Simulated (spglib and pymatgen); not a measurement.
## ErMoBrO4: a form to analyse

Space group P-1 (No. 2); a = 6.9251 Å, b = 7.2450 Å, c = 10.9293 Å, α = 104.37°, β = 107.57°, γ = 94.02°

```csv
atom,site,symmetry,x,y,z
Er,2i,1,0.6515,0.1145,0.7308
Er,2i,1,0.6144,0.3414,0.2317
Mo,2i,1,0.2686,0.1868,0.8662
Mo,2i,1,0.2266,0.4085,0.3723
Br,2i,1,0.7385,0.0030,0.4814
Br,2i,1,0.8085,0.2829,0.0183
O,2i,1,0.3362,0.2712,0.0429
O,2i,1,0.0024,0.8729,0.2065
O,2i,1,0.6299,0.6397,0.2011
O,2i,1,0.6007,0.0169,0.1826
O,2i,1,0.0426,0.6541,0.6719
O,2i,1,0.2783,0.5932,0.2996
O,2i,1,0.3298,0.4955,0.5509
O,2i,1,0.3457,0.2084,0.2969
```

Question: Which reflections appear in the electron diffraction pattern down [112]?

Answer: one of each Friedel pair, out to 0.66 1/Å (kinematic intensities, thin crystal, no double diffraction; above 0.5 % of the strongest):

```json
[
 {"hkl": "1 -1 0", "g (1/Å)": "0.193", "d (Å)": "5.172", "I (%)": "1.2"},
 {"hkl": "1 1 -1", "g (1/Å)": "0.207", "d (Å)": "4.824", "I (%)": "0.5"},
 {"hkl": "0 2 -1", "g (1/Å)": "0.277", "d (Å)": "3.606", "I (%)": "100"},
 {"hkl": "2 0 -1", "g (1/Å)": "0.290", "d (Å)": "3.454", "I (%)": "1.8"},
 {"hkl": "2 2 -2", "g (1/Å)": "0.415", "d (Å)": "2.412", "I (%)": "0.6"},
 {"hkl": "1 -3 1", "g (1/Å)": "0.431", "d (Å)": "2.321", "I (%)": "1.5"},
 {"hkl": "3 -1 -1", "g (1/Å)": "0.447", "d (Å)": "2.239", "I (%)": "9.6"},
 {"hkl": "1 3 -2", "g (1/Å)": "0.450", "d (Å)": "2.223", "I (%)": "0.8"},
 {"hkl": "3 1 -2", "g (1/Å)": "0.465", "d (Å)": "2.151", "I (%)": "11"},
 {"hkl": "0 4 -2", "g (1/Å)": "0.555", "d (Å)": "1.803", "I (%)": "37"},
 {"hkl": "4 0 -2", "g (1/Å)": "0.579", "d (Å)": "1.727", "I (%)": "9.5"},
 {"hkl": "3 -3 0", "g (1/Å)": "0.580", "d (Å)": "1.724", "I (%)": "2.8"},
 {"hkl": "3 3 -3", "g (1/Å)": "0.622", "d (Å)": "1.608", "I (%)": "5.8"},
 {"hkl": "4 -2 -1", "g (1/Å)": "0.624", "d (Å)": "1.602", "I (%)": "4.6"},
 {"hkl": "2 4 -3", "g (1/Å)": "0.643", "d (Å)": "1.554", "I (%)": "1.0"},
 {"hkl": "4 2 -3", "g (1/Å)": "0.659", "d (Å)": "1.517", "I (%)": "5.8"}
]
```

Coordinates from mp-1194158 of the Materials Project (computed, not measured). By spglib and pymatgen, symprec 0.01 Å.
